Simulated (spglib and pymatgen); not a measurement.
Space group Fm-3m (No. 225); a = b = c = 11.7955 Å, α = β = γ = 90.00°

```
atom  site  symmetry       x       y       z
----  ----  --------  ------  ------  ------
Cs      8c      -43m  0.2500  0.2500  0.2500
Hf      4a      m-3m  0.0000  0.0000  0.0000
I      24e      4m.m  0.0000  0.0000  0.2411
```

Task: How many optical modes are there at Γ, of which symmetry, and which show in IR and Raman spectra?

Result: Point group m-3m, 9 atoms in the primitive cell, 27 modes. Γ = A1g + Eg + T1g + 2T2g + 4T1u + T2u. Acoustic: T1u. IR active: 3T1u. Raman active: A1g + Eg + 2T2g. Silent: T1g + T2u. (Labels as in phonopy's character tables, standard setting.)

Task: State what symmetry allows for the dielectric, piezoelectric and elastic tensors.

Result: 
| Item | Value |
|---|---|
| Point group | m-3m |
| Centre of inversion | yes |
| Chiral (Sohncke) group | no |
| Spontaneous polarisation | forbidden |
| Dielectric tensor | 1 independent; non-zero ε11, ε22, ε33 |
| Piezoelectric tensor | all zero |
| Elastic tensor | 3 independent; non-zero C11, C12, C13, C22, C23, C33, C44, C55, C66 |

(Cartesian frame: a along x, b in the xy plane; Voigt indices.)

The structure is the DFT-relaxed one (GGA, GGA+U or r2SCAN) of Materials Project entry mp-29398. (spglib and pymatgen; tolerance 0.01 Å.)
